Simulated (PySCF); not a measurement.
C₄H₅BO₂, SMILES C=CB1OC=CO1. Geometry optimised at PBE-D3(BJ)/def2-SVP. This is a generated structure with no PubChem entry under its InChIKey; it may be hypothetical. Other conformers were not sampled.

Calculation: PBE-D3(BJ)/def2-SVP (PySCF).

Harmonic wavenumbers (cm⁻¹): 90, 157, 215, 403, 486, 580, 587, 715, 734, 801, 818, 873, 948, 974, 1013, 1080, 1085, 1141, 1168, 1228, 1315, 1340, 1409, 1592, 1641, 3060, 3084, 3155, 3194, 3218. Rotational constants (GHz): 7.595, 1.974, 1.567; symmetry number 1.

**Question.** Work out the zero-point energy and the ideal-gas rigid-rotor harmonic-oscillator thermochemistry at 298.15 K and 1 atm.

**Answer.** ZPE = ½ Σ hcν = ½ × 38107 cm⁻¹ = 54.48 kcal/mol. H − E(el) = 59.03 kcal/mol. Entropy in cal/(mol K): translation 39.59, rotation 27.02, vibration 12.61, total 79.22. G − E(el) = 35.41 kcal/mol. Cp = 24.80 cal/(mol K). Modes under 150 cm⁻¹ make the vibrational entropy uncertain.
